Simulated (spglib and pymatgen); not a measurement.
## La2H5 structure problem

Input:

```xyz
14
Lattice="-2.7874 2.7874 5.6732 2.7874 -2.7874 5.6732 2.7874 2.7874 -5.6732" Properties=species:S:1:pos:R:3 pbc="T T T"
La     2.7874     0.0000     2.8196
La     0.0000     0.0000     5.6562
La     0.0000     2.7874     2.7289
La     0.0000     0.0000    11.2387
H      1.4984     1.3879    -1.4808
H      1.3996     1.4984     7.0289
H      1.2890     1.3996     4.1924
H      1.3879     1.2890     1.3558
H      4.0764     1.3879    -1.4808
H     -1.3996     1.4984     7.0289
H     -1.2890     1.3996     4.1924
H      4.1870     1.2890     1.3558
H      2.7874     0.0000     5.5485
H      0.0000     0.0000     8.3851
```

Problem. Determine the space group and list the independent atoms.

Solution. Tetragonal, point group 4mm, Pearson symbol tI28; the primitive cell holds 14 atoms. Sites, in one of the equivalent choices of origin:

Space group I4₁md (No. 109); a = b = 5.575 Å, c = 11.346 Å, α = β = γ = 90.00°

| atom | site | symmetry | x | y | z |
|---|---|---|---|---|---|
| La | 4a | 2mm. | 0.0000 | 0.0000 | 0.2485 |
| La | 4a | 2mm. | 0.0000 | 0.0000 | 0.7405 |
| H | 16c | 1 | 0.2312 | 0.2510 | 0.1195 |
| H | 4a | 2mm. | 0.0000 | 0.0000 | 0.4890 |

The structure is the DFT-relaxed one (GGA, GGA+U or r2SCAN) of Materials Project entry mp-1103947. (spglib and pymatgen; tolerance 0.01 Å.)
